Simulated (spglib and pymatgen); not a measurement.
# Fe₃(PO₄)₂ structure problem

Input:

```cif
data_Fe6O16P4
_chemical_formula_sum 'Fe6 P4 O16'
_space_group_name_H-M_alt 'P 1'
_space_group_IT_number 1
_cell_length_a 6.01013
_cell_length_b 4.78004
_cell_length_c 10.35434
_cell_angle_alpha 90.000
_cell_angle_beta 90.935
_cell_angle_gamma 90.000
loop_
_space_group_symop_operation_xyz
  'x, y, z'
loop_
_atom_site_label
_atom_site_type_symbol
_atom_site_fract_x
_atom_site_fract_y
_atom_site_fract_z
_atom_site_occupancy
Fe1 Fe 0.76263 0.98299 0.71876 1
Fe2 Fe 0.23737 0.01701 0.28124 1
Fe3 Fe 0.23737 0.48299 0.78124 1
Fe4 Fe 0.76263 0.51701 0.21876 1
Fe5 Fe 0.50000 0.00000 0.00000 1
Fe6 Fe 0.50000 0.50000 0.50000 1
P1 P 0.74037 0.43471 0.89996 1
P2 P 0.25963 0.56529 0.10004 1
P3 P 0.25963 0.93471 0.60004 1
P4 P 0.74037 0.06529 0.39996 1
O1 O 0.74699 0.18189 0.53796 1
O2 O 0.25301 0.81811 0.46204 1
O3 O 0.25301 0.68189 0.96204 1
O4 O 0.74699 0.31811 0.03796 1
O5 O 0.27768 0.24603 0.10203 1
O6 O 0.72232 0.75397 0.89797 1
O7 O 0.72232 0.74603 0.39797 1
O8 O 0.27768 0.25397 0.60203 1
O9 O 0.53029 0.29054 0.83639 1
O10 O 0.46971 0.70946 0.16361 1
O11 O 0.46971 0.79054 0.66361 1
O12 O 0.53029 0.20946 0.33639 1
O13 O 0.93231 0.17414 0.31827 1
O14 O 0.06769 0.82586 0.68173 1
O15 O 0.06769 0.67414 0.18173 1
O16 O 0.93231 0.32586 0.81827 1
```

Q: Determine the space group and list the independent atoms.

A: Monoclinic, point group 2/m, Pearson symbol mP26; the primitive cell holds 26 atoms. Sites, in one of the equivalent choices of origin:

Space group P2₁/c (No. 14); a = 6.010 Å, b = 4.780 Å, c = 10.354 Å, α = γ = 90.00°, β = 90.93°

```csv
atom,site,symmetry,x,y,z
Fe,4e,1,0.2374,0.0170,0.2812
Fe,2b,-1,0.5000,0.5000,0.5000
P,4e,1,0.2596,0.5653,0.1000
O,4e,1,0.7470,0.3181,0.0380
O,4e,1,0.2777,0.2460,0.1020
O,4e,1,0.5303,0.2095,0.3364
O,4e,1,0.0677,0.6741,0.1817
```

The structure is the DFT-relaxed one (GGA, GGA+U or r2SCAN) of Materials Project entry mp-19346. Worked out with spglib and pymatgen to 0.01 Å.
